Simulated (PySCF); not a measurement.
Gas-phase reaction: SiF2 + 2 Cl + SiCl4 = 2 SiCl3F

Computed with PySCF (xtb for GFN2) and rigid-rotor harmonic-oscillator thermochemistry at 1 bar. † marks an energy on the PBE0/def2-TZVP geometry and frequencies; other levels use their own. 6-31G* has spherical d functions here. Open shells (unrestricted): Cl (multiplicity 2, electronic degeneracy 6); the rest are closed-shell singlets. GFN2 has no spin-polarisation term. Spin-orbit splitting is ignored; it lowers the true energy and changes the entropy of Cl. B3LYP is the form with VWN-RPA correlation. The harmonic model lacks anharmonicity and excited electronic states, which grow with temperature; levels with a mode under 35 cm⁻¹ are left out.

ΔH° and ΔS° at 298 K: B3LYP/6-31G* -684 kJ, -262 J/K; BLYP/def2-TZVP† -672 kJ, -262 J/K; GFN2-xTB -657 kJ, -252 J/K; PBE0/def2-QZVP† -744 kJ, -262 J/K; r2SCAN/def2-TZVP† -771 kJ, -262 J/K.

### Question
With the heat capacities included, give log10 K (1 bar) at 1400, 1600, 1800, 2000, 2500 K from B3LYP/6-31G*, BLYP/def2-TZVP†, GFN2-xTB, PBE0/def2-QZVP†, r2SCAN/def2-TZVP†.

### Answer
```
T (K)  B3LYP/6-31G*  BLYP/def2-TZVP†  GFN2-xTB  PBE0/def2-QZVP†  r2SCAN/def2-TZVP†
-----  ------------  ---------------  --------  ---------------  -----------------
1400           11.9             11.5      11.5             14.2               15.2
1600            8.8              8.4       8.5             10.7               11.6
1800            6.3              6.0       6.1              8.1                8.8
2000            4.4              4.0       4.3              5.9                6.6
2500            0.8              0.6       0.9              2.1                2.7
```
